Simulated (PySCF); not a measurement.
Gas-phase reaction: 2 PO₂ + PH = 2 PO + HPO₂

Method: PySCF energies (xtb for GFN2) plus ideal-gas RRHO corrections (1 bar). † marks an energy on the PBE0/def2-TZVP geometry and frequencies; other levels use their own. MP2 freezes the core. 6-31G* has spherical d functions here. Open shells (unrestricted): PO₂ (multiplicity 2), PH (multiplicity 3), PO (multiplicity 2, electronic degeneracy 4); the rest are closed-shell singlets. GFN2 has no spin-polarisation term. Spin-orbit splitting is ignored; it lowers the true energy and changes the entropy of PO. HPO₂: computed as isolated molecules; such fragments, hydroxides, amides, oligomers or adducts are transient or little studied in the gas. MP2 isn't extrapolated to the basis-set limit; its ΔH°(298 K) is -168.4 kJ in def2-SVP and -157.0 kJ in def2-TZVPP. The harmonic model lacks anharmonicity and excited electronic states, which grow with temperature; levels with a mode under 35 cm⁻¹ are left out. Internal rotation in HPO₂ is treated as a harmonic vibration of one conformer, which makes the entropy rough.

```json
[
 {"level": "BLYP/def2-TZVP†", "ΔE electronic, kJ": "-164", "ΔH°(298 K), kJ": "-152", "ΔS°(298 K), J/K": "4", "ΔG°(800 K), kJ": "-155"},
 {"level": "GFN2-xTB", "ΔE electronic, kJ": "-332", "ΔH°(298 K), kJ": "-321", "ΔS°(298 K), J/K": "4", "ΔG°(800 K), kJ": "-324"},
 {"level": "HF/6-31G*", "ΔE electronic, kJ": "-139", "ΔH°(298 K), kJ": "-125", "ΔS°(298 K), J/K": "5", "ΔG°(800 K), kJ": "-128"},
 {"level": "MP2/def2-SVP†", "ΔE electronic, kJ": "-181", "ΔH°(298 K), kJ": "-168", "ΔS°(298 K), J/K": "4", "ΔG°(800 K), kJ": "-171"},
 {"level": "PBE/def2-SVP", "ΔE electronic, kJ": "-159", "ΔH°(298 K), kJ": "-147", "ΔS°(298 K), J/K": "3", "ΔG°(800 K), kJ": "-149"},
 {"level": "PBE/def2-TZVP†", "ΔE electronic, kJ": "-144", "ΔH°(298 K), kJ": "-132", "ΔS°(298 K), J/K": "4", "ΔG°(800 K), kJ": "-135"},
 {"level": "PBE0/def2-QZVP†", "ΔE electronic, kJ": "-159", "ΔH°(298 K), kJ": "-147", "ΔS°(298 K), J/K": "4", "ΔG°(800 K), kJ": "-150"},
 {"level": "r2SCAN/def2-TZVP†", "ΔE electronic, kJ": "-118", "ΔH°(298 K), kJ": "-105", "ΔS°(298 K), J/K": "4", "ΔG°(800 K), kJ": "-108"},
 {"level": "ωB97M-V/def2-TZVP†", "ΔE electronic, kJ": "-205", "ΔH°(298 K), kJ": "-193", "ΔS°(298 K), J/K": "4", "ΔG°(800 K), kJ": "-196"},
 {"level": "ωB97X-V/def2-TZVP†", "ΔE electronic, kJ": "-188", "ΔH°(298 K), kJ": "-176", "ΔS°(298 K), J/K": "4", "ΔG°(800 K), kJ": "-179"}
]
```
ΔH° is lowest at GFN2-xTB and highest at r2SCAN/def2-TZVP†. No reference value is set beside these.
